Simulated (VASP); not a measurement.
# ZnH: structure and properties in VASP, part 6 of 6

Aim: relax ZnH, then compute properties on the relaxed cell. The cell is generated by rule, not measured, and may not be a known phase.

VASP 6.6.1; vdW-DF; plane waves and PAW (Zn, H); invented cell.

So far, gap on the k-mesh (eV): step 4 (second relaxation) 0.930; step 5 (single point with fields (vdW-DF)) 0.930; step 7 (density of states (vdW-DF)) 0.816; step 8 (electric field gradients (vdW-DF)) 0.930. The relaxed cell has a = 5.076, c = 5.434 Å (conventional setting).

## 10. Optical spectrum (vdW-DF)

LOPTICS sums transitions from filled to empty bands. The mesh is finer than in the run before. NBANDS is raised for it.

Input file INCAR:

```
SYSTEM = ZnH
PREC = Accurate
ENCUT = 400
EDIFF = 1E-06
NELM = 100
ISMEAR = 0
SIGMA = 0.05
LREAL = .FALSE.
ALGO = Normal
GGA = RE
AGGAC = 0
LUSE_VDW = .TRUE.
LASPH = .TRUE.
NBANDS = 45
LORBIT = 11
LWAVE = .FALSE.
LCHARG = .FALSE.
KPAR = 2
LOPTICS = .TRUE.
NEDOS = 1500
CSHIFT = 0.1
```

Input file POSCAR:

```
ZnH
1.0
    5.0755590450     -0.0000000026      0.0000000000
   -2.5377795314      4.3955630650      0.0000000000
    0.0000000000      0.0000000000      5.4342897455
Zn H
2 2
Direct
    0.0000000000      0.0000000000      0.2829697608
    0.3333333300      0.6666666700      0.4003571011
    0.3333333300      0.6666666700      0.6834503945
    0.3333333300      0.6666666700      0.1153135736
```

Input file KPOINTS:

```
Automatic mesh
0
Gamma
6 6 5
0 0 0
```

Potentials, in the order of the species: Zn and H (PBE family, release 64).

Launch:

```bash
> mpirun -np 2 vasp_std
```

Output:

```text
[... set-up lines as in an earlier step ...]
 entering main loop
       N       E                     dE             d eps       ncg     rms          rms(c)
DAV:   1     0.159595718744E+03    0.15960E+03   -0.83980E+03  2430   0.474E+02
DAV:   2     0.186026403029E+02   -0.14099E+03   -0.12698E+03  2430   0.145E+02
DAV:   3    -0.121416861662E+01   -0.19817E+02   -0.19471E+02  2843   0.553E+01
DAV:   4    -0.162820053055E+01   -0.41403E+00   -0.41361E+00  2823   0.889E+00
DAV:   5    -0.162902402362E+01   -0.82349E-03   -0.82346E-03  2771   0.370E-01    0.648E+00
DAV:   6    -0.587248512248E+00    0.10418E+01   -0.53732E-01  3138   0.816E+00    0.307E+00
DAV:   7    -0.336763907108E+00    0.25048E+00   -0.64925E-01  2696   0.316E+00    0.637E-01
DAV:   8    -0.345986378130E+00   -0.92225E-02   -0.98693E-02  2748   0.109E+00    0.458E-01
DAV:   9    -0.347637315561E+00   -0.16509E-02   -0.26247E-03  2600   0.387E-01    0.121E-01
DAV:  10    -0.347653327387E+00   -0.16012E-04   -0.11095E-03  2677   0.179E-01    0.387E-02
DAV:  11    -0.347663769256E+00   -0.10442E-04   -0.25948E-04  2728   0.717E-02    0.240E-02
DAV:  12    -0.347664685843E+00   -0.91659E-06   -0.33631E-05  2615   0.364E-02    0.533E-03
DAV:  13    -0.347663478619E+00    0.12072E-05   -0.35011E-06  2621   0.926E-03    0.203E-03
DAV:  14    -0.347662923217E+00    0.55540E-06   -0.55480E-07  2492   0.391E-03
   1 F= -.34766292E+00 E0= -.34766292E+00  d E =-.508444E-12
 optical routines
 imaginary and real dielectric function
 recalculating local potential from charge density
 direction            1
 direction            2
 direction            3
```

The job ended after 1.8 min (2 MPI ranks of AMD EPYC 7R43, shared host; peak memory 0.92 GiB; 3.6 min of CPU time).

From OUTCAR (step 10):

```text
   k-points           NKPTS =     27   k-points in BZ     NKDIM =     27   number of bands    NBANDS=     45

   NELECT =      26.0000    total number of electrons

 E-fermi :  -2.3061

 k-point     1 :       0.0000    0.0000    0.0000
  band No.  band energies     occupation
    ...
      9      -8.8368      2.00000
     10      -8.8368      2.00000
     11      -7.8340      2.00000
     12      -4.6639      2.00000
     13      -2.7864      2.00000
     14       0.2654      0.00000
     15       0.5072      0.00000
     16       0.5072      0.00000
     17       2.9977      0.00000
     18       3.0596      0.00000
    ...

  Total        0.0333374      0.0333374      0.0358188     -0.0000000      0.0000000     -0.0000000
  in kB        0.4405562      0.4405562      0.4733482     -0.0000000      0.0000000     -0.0000000
  external PRESSURE =       0.4514869 kB  Pullay stress =       0.0000000 kB

 POSITION                                       TOTAL-FORCE (eV/Angst)
 -----------------------------------------------------------------------------------
      0.00000      0.00000      1.53774         0.000000      0.000000      0.008071
     -0.00000      2.93038      2.17566        -0.000000     -0.000000     -0.009456
     -0.00000      2.93038      3.71407         0.000000      0.000000      0.001703
     -0.00000      2.93038      0.62665         0.000000      0.000000     -0.000318
 -----------------------------------------------------------------------------------
    total drift:                                0.000012     -0.000007     -0.003845

  FREE ENERGIE OF THE ION-ELECTRON SYSTEM (eV)
  ---------------------------------------------------
  free  energy   TOTEN  =        -0.3476629232 eV

  energy  without entropy=       -0.3476629232  energy(sigma->0) =       -0.34766292

Total vdW correction in eV:      6.2466343

Total vdW correction in eV:      6.2466343

 plasma frequency squared (from intraband transitions) (eV^2)
  --------------------------------------------------------------------------------------
       0.000      -0.000       0.000
      -0.000       0.000       0.000
       0.000       0.000       0.000

[... 7 parts as in an earlier step ...]

[... 9 further parts left out ...]
```

These are independent-particle spectra without excitons or local fields, and fine structure depends on the mesh and on CSHIFT.

This step gave:

```yaml
scf_cycles: 14
bands: 45
irreducible_k_points: 27
free_energy_toten: -0.3477 eV
fermi_energy: -2.306 eV
pressure: 0.04515 GPa
valence_top_at_k: 0, 0, 0.4
conduction_bottom_at_k: 0.3333, 0.3333, 0
least_direct_gap_at_k: 0.3333, 0.3333, 0
gap_on_the_k_mesh: 0.7038 eV
least_direct_gap_on_the_k_mesh: 2.611 eV
```

The imaginary dielectric function has structure finer than the step of the table below, so its rows give means over 0.5 eV, whole bins alone (the curve runs from 0 to 25.0 eV). Peaks (eV: height): xx 3.37: 20.7, 5.69: 4.35; zz 4.11: 3.27, 4.93: 6.90, 5.56: 6.99, 6.88: 2.94.

Table of imaginary dielectric function by photon energy; means over each step:

```
photon energy (eV)      xx       zz
               0.5  0.0237  0.00781
               1.0  0.0543   0.0168
               1.5   0.105   0.0287
               2.0   0.214   0.0476
               2.5   0.593   0.0876
               3.0    5.92    0.336
               3.5    12.8     1.07
               4.0    4.77     2.18
               4.5    1.70     4.04
               5.0    1.60     5.89
               5.5    2.80     5.82
               6.0    1.54     3.18
               6.5   0.774     1.82
               7.0   0.790     2.43
               7.5   0.620     1.86
               8.0   0.792     1.41
               8.5   0.757     1.10
               9.0   0.639    0.984
               9.5   0.780    0.949
              10.0   0.645    0.645
              10.5   0.392    0.398
              11.0   0.372    0.293
              11.5   0.533    0.316
              12.0   0.342    0.220
              12.5   0.358    0.255
              13.0   0.293    0.253
              13.5   0.254    0.234
              14.0   0.280    0.182
              14.5   0.224    0.143
              15.0   0.206    0.156
              15.5   0.208    0.158
              16.0   0.193    0.150
              16.5   0.197    0.173
              17.0   0.213    0.183
              17.5   0.201    0.164
              18.0   0.164    0.135
              18.5   0.137    0.116
              19.0   0.143    0.121
              19.5   0.120    0.107
              20.0   0.129    0.115
              20.5   0.147    0.121
              21.0   0.152    0.113
              21.5   0.131    0.112
              22.0   0.112   0.0939
              22.5   0.101   0.0993
              23.0   0.127    0.111
              23.5   0.133    0.111
              24.0   0.123    0.104
              24.5   0.116   0.0923
```

The real dielectric function by photon energy:

```
photon energy (eV)      xx       zz
                 0    4.19     3.08
                 1    4.43     3.16
                 2    5.53     3.46
                 3    13.0     4.41
                 4   -3.74     6.07
                 5   0.481     1.72
                 6   -1.32    -1.41
                 7  -0.149   -0.250
                 8   0.654   -0.148
                 9   0.644    0.219
                10   0.300  -0.0740
                11   0.634    0.272
                12   0.546    0.400
                13   0.587    0.551
                14   0.652    0.532
                15   0.706    0.660
                16   0.747    0.702
                17   0.751    0.729
                18   0.725    0.725
                19   0.782    0.768
                20   0.837    0.802
                21   0.785    0.793
                22   0.820    0.816
                23   0.850    0.819
                24   0.830    0.816
```

The mean of ε2 over directions passes 5 % of its top at 2.74 eV, against a least direct gap of 2.61 eV on this mesh, so absorption sets in close to the direct gap. The indirect gap (0.68 eV in the band run) doesn't show, since phonons are left out.

## 11. Band structure (vdW-DF), changed input

Levels along the symmetry lines show where the bands peak and cross; KPOINTS_OPT computes them in the converged potential. Some settings are moved from the usual, to see what they do.

Changes to INCAR since step 10:

```diff
@@ -13,3 +13,3 @@
 LASPH = .TRUE.
-NBANDS = 45
+NBANDS = 27
 LORBIT = 11
@@ -18,4 +18,2 @@
 KPAR = 2
-LOPTICS = .TRUE.
-NEDOS = 1500
-CSHIFT = 0.1
+ADDGRID = .TRUE.
```

POSCAR is that of step 10.

Input file KPOINTS:

```
Automatic mesh
0
Gamma
5 5 4
0 0 0
```

Input file KPOINTS_OPT:

```
Line mode
16
Line-mode
Reciprocal
  0.00000000   0.00000000   0.00000000 GAMMA
  0.50000000   0.00000000   0.00000000 M

  0.50000000   0.00000000   0.00000000 M
  0.33333333   0.33333333   0.00000000 K

  0.33333333   0.33333333   0.00000000 K
  0.00000000   0.00000000   0.00000000 GAMMA

  0.00000000   0.00000000   0.00000000 GAMMA
  0.00000000   0.00000000   0.50000000 A

  0.00000000   0.00000000   0.50000000 A
  0.50000000   0.00000000   0.50000000 L

  0.50000000   0.00000000   0.50000000 L
  0.33333333   0.33333333   0.50000000 H

  0.33333333   0.33333333   0.50000000 H
  0.00000000   0.00000000   0.50000000 A

  0.50000000   0.00000000   0.50000000 L
  0.50000000   0.00000000   0.00000000 M

  0.33333333   0.33333333   0.00000000 K
  0.33333333   0.33333333   0.50000000 H
```

Launch:

```bash
> mpirun -np 2 vasp_std
```

Output:

```text
[... set-up lines as in an earlier step ...]
 entering main loop
       N       E                     dE             d eps       ncg     rms          rms(c)
DAV:   1     0.131382783274E+03    0.13138E+03   -0.97788E+03   918   0.793E+02
DAV:   2     0.951369210380E+01   -0.12187E+03   -0.11644E+03   940   0.208E+02
DAV:   3    -0.148835857456E+01   -0.11002E+02   -0.10938E+02  1057   0.679E+01
DAV:   4    -0.162855312428E+01   -0.14019E+00   -0.14014E+00  1057   0.874E+00
DAV:   5    -0.162898652977E+01   -0.43341E-03   -0.43340E-03  1034   0.387E-01    0.648E+00
DAV:   6    -0.581857159857E+00    0.10471E+01   -0.82830E-01  1236   0.135E+01    0.310E+00
DAV:   7    -0.332533355669E+00    0.24932E+00   -0.90869E-01   983   0.551E+00    0.638E-01
DAV:   8    -0.345499171712E+00   -0.12966E-01   -0.13054E-01   989   0.197E+00    0.478E-01
DAV:   9    -0.347379827313E+00   -0.18807E-02   -0.36686E-03   957   0.455E-01    0.115E-01
DAV:  10    -0.347234065463E+00    0.14576E-03   -0.15455E-03  1007   0.250E-01    0.353E-02
DAV:  11    -0.347257438757E+00   -0.23373E-04   -0.43378E-04   972   0.113E-01    0.287E-02
DAV:  12    -0.347257834605E+00   -0.39585E-06   -0.45583E-05   972   0.604E-02    0.658E-03
DAV:  13    -0.347256642796E+00    0.11918E-05   -0.49027E-06   972   0.245E-02    0.275E-03
DAV:  14    -0.347256029076E+00    0.61372E-06   -0.81858E-07   848   0.669E-03
   1 F= -.34725603E+00 E0= -.34725603E+00  d E =-.111759E-10
 Start KPOINTS_OPT (optional k-point list driver)
k-point batch [1-17\144]
       N       E                     dE             ncg
DAV:   1    -0.139269823331E+04   -0.61111E+04      918
DAV:   2    -0.346947291463E+04   -0.20768E+04      964
DAV:   3    -0.366055731718E+04   -0.19108E+03     1027
DAV:   4    -0.366303970424E+04   -0.24824E+01     1070
DAV:   5    -0.366304696875E+04   -0.72645E-02     1011
DAV:   6    -0.366304701978E+04   -0.51036E-04     1035
DAV:   7    -0.366304702028E+04   -0.49696E-06      763
[...]
k-point batch [137-144\144]
       N       E                     dE             ncg
DAV:   1     0.457155917759E+04   -0.57810E+04      432
DAV:   2     0.360358662832E+04   -0.96797E+03      440
DAV:   3     0.351409613774E+04   -0.89490E+02      517
DAV:   4     0.351287796101E+04   -0.12182E+01      487
DAV:   5     0.351287404083E+04   -0.39202E-02      456
DAV:   6     0.351287401265E+04   -0.28176E-04      473
DAV:   7     0.351287401238E+04   -0.26900E-06      371
```

Wall time 2.5 min (2 MPI ranks); peak memory 0.96 GiB.

From OUTCAR (step 11):

```text
   NELECT =      26.0000    total number of electrons

 E-fermi :  -2.3026

 k-point     5 :       0.4000    0.2000    0.0000
  band No.  band energies     occupation
    ...
      9      -8.8363      2.00000
     10      -8.8252      2.00000
     11      -6.9652      2.00000
     12      -4.8670      2.00000
     13      -4.4381      2.00000
     14      -1.5788      0.00000
     15       0.7233      0.00000
     16       1.3364      0.00000
     17       2.6112      0.00000
     18       3.8999      0.00000
    ...

Total vdW correction in eV:      6.2466543

  Total        0.0234109      0.0234109      0.0325403     -0.0000000     -0.0000000     -0.0000000
  in kB        0.3093762      0.3093762      0.4300222     -0.0000000     -0.0000000     -0.0000000
  external PRESSURE =       0.3495915 kB  Pullay stress =       0.0000000 kB

 POSITION                                       TOTAL-FORCE (eV/Angst)
 -----------------------------------------------------------------------------------
      0.00000      0.00000      1.53774        -0.000000      0.000000      0.008628
     -0.00000      2.93038      2.17566        -0.000000     -0.000000     -0.007765
     -0.00000      2.93038      3.71407         0.000000     -0.000000     -0.000714
     -0.00000      2.93038      0.62665         0.000000     -0.000000     -0.000150
 -----------------------------------------------------------------------------------
    total drift:                                0.000012     -0.000007     -0.000227

  FREE ENERGIE OF THE ION-ELECTRON SYSTEM (eV)
  ---------------------------------------------------
  free  energy   TOTEN  =        -0.3472560291 eV

  energy  without entropy=       -0.3472560291  energy(sigma->0) =       -0.34725603

Total vdW correction in eV:      6.2466804

[... 13 parts as in an earlier step ...]

[... 4 further parts left out ...]
```

This step gave:

| Property | Result |
| --- | --- |
| bands | 27 |
| irreducible k-points | 17 |
| free energy (TOTEN) | -0.3473 eV |
| Fermi energy | -2.303 eV |
| pressure | 0.03496 GPa |
| least gap on mesh and path | 0.6820 eV |
| valence top at k | 0, 0, 0.5 |

The electronic bands at the labelled points (eV, zero at the valence-band top; v1 is the highest filled band, c1 the lowest empty one):

```
          point     v4     v3     v2     v1    c1    c2    c3    c4
              Γ  -6.33  -5.32  -2.15  -0.28  2.77  3.02  3.02  5.51
0.47 of the way  -6.33  -5.05  -2.09  -1.16  2.41  2.62  3.28  4.89
              M  -6.32  -4.54  -2.31  -1.93  1.93  2.38  3.55  4.51
0.47 of the way  -6.32  -4.48  -2.34  -1.93  1.12  3.12  3.76  4.84
              K  -6.31  -4.40  -2.41  -1.93  0.68  3.36  3.92  6.06
0.47 of the way  -6.33  -4.87  -2.07  -1.56  1.66  2.89  3.73  5.08
              Γ  -6.33  -5.32  -2.15  -0.28  2.77  3.02  3.02  5.51
0.47 of the way  -6.33  -5.23  -2.68  -0.14  3.09  3.09  3.13  5.50
              A  -6.33  -5.07  -3.26   0.00  3.13  3.18  3.18  5.81
0.47 of the way  -6.33  -4.78  -3.15  -0.97  2.59  2.74  3.33  5.74
              L  -6.32  -4.23  -3.01  -2.11  2.13  2.37  3.05  5.65
0.47 of the way  -6.32  -4.18  -3.00  -2.16  1.39  2.52  3.95  5.07
              H  -6.31  -4.08  -2.98  -2.25  0.96  2.57  4.64  4.68
0.47 of the way  -6.33  -4.59  -3.09  -1.40  1.90  2.68  3.89  5.63
              A  -6.33  -5.07  -3.26   0.00  3.13  3.18  3.18  5.81
      jump to L  -6.32  -4.23  -3.01  -2.11  2.13  2.37  3.05  5.65
0.47 of the way  -6.32  -4.40  -2.56  -2.17  2.04  2.55  3.13  5.02
              M  -6.32  -4.54  -2.31  -1.93  1.93  2.38  3.55  4.51
      jump to K  -6.31  -4.40  -2.41  -1.93  0.68  3.36  3.92  6.06
0.47 of the way  -6.31  -4.29  -2.39  -2.34  0.80  3.18  4.01  5.44
              H  -6.31  -4.08  -2.98  -2.25  0.96  2.57  4.64  4.68
```

Of the projections kept (Zn, H), the largest for each band there; the rest of the weight can lie on other orbitals:

```csv
point,v4,v3,v2,v1,c1,c2,c3,c4
Γ,Zn 1.00,Zn 0.89,H 0.58,Zn 0.77,Zn 0.87,Zn 0.99,Zn 0.99,Zn 0.82
M,Zn 1.00,Zn 0.82,Zn 0.95,H 0.61,Zn 0.99,Zn 0.73,Zn 0.89,Zn 0.91
K,Zn 1.00,Zn 0.81,Zn 1.00,H 0.62,Zn 0.99,Zn 0.63,Zn 1.00,Zn 0.95
Γ,Zn 1.00,Zn 0.89,H 0.58,Zn 0.77,Zn 0.87,Zn 0.99,Zn 0.99,Zn 0.82
A,Zn 1.00,Zn 0.88,H 0.62,Zn 0.80,Zn 0.68,Zn 0.99,Zn 0.99,Zn 0.99
L,Zn 1.00,Zn 0.82,H 0.64,Zn 0.97,Zn 0.99,Zn 0.94,Zn 0.77,Zn 0.68
```

Against the sound run “Band structure (vdW-DF)”, the energy at zero smearing moves by +0.0 meV an atom, the pressure by -0.00 GPa and the gap by +0.00 eV.

## 12. Outcome

| Quantity | Value |
| --- | --- |
| relaxed volume | 30.31 Å³/atom |
| relaxed conventional cell a, b, c | 5.076, 5.076, 5.434 Å; angles 90.0, 90.0, 120.0° |
| space group after relaxing, within 0.02 Å | P3m1 (No. 156) |
| band gap | 0.682 eV, indirect (least direct gap of that run 2.61 eV) |
| gap among the points of the DOS mesh alone, an upper bound | 0.816 eV |
| largest field gradient Vzz | -267.44 V/Å² on Zn2 |
| highest zone-centre mode | 1889 cm⁻¹ |
| strongest peak of ε2, mean over directions | 3.37 eV |
| ε1 at zero frequency, no local fields, mean | 3.82 |

**Reading.** With vdW-DF, ZnH relaxes to 30.31 Å³/atom in space group P3m1 (held by the symmetry of the run) and has an indirect gap of 0.682 eV. Band structure (vdW-DF): On this path the gap is indirect, 0.68 eV, with the valence top at A and the conduction bottom at K. The least direct gap is 2.61 eV. Vibrations at Γ (vdW-DF): The highest mode in this list at Γ, 1888.8 cm⁻¹, is mostly motion of H (99 % of the kinetic energy). Band structure (vdW-DF), changed input: The path shows an indirect gap of 0.68 eV (valence top at A, conduction bottom at K). The least direct gap is 2.61 eV. Semilocal functionals usually underestimate gaps. Modes at Γ alone can't show that the crystal is stable at other wave vectors, and the LO-TO splitting is not included. No search among competing phases was made. All values are for a static lattice at zero temperature.

[Lines on the potential files, build, host, timing and source positions are cut from VASP's logs without a mark.]

[Logs are printed without paths, hosts, clocks, repeated set-up lines and the standing remarks that a program may print on its own settings, such as how far it seeks lower states.]

[Hosts, paths, dates, database ids (printed as entryN), source tags and the programs' standing remarks are cut or masked in the printed files.]

[A measured line is paired with the nearest computed mode of its activity, which favours agreement.]

[In band tables of VASP the shares of atoms and orbitals are scaled to a sum of 1 inside the atoms' spheres.]
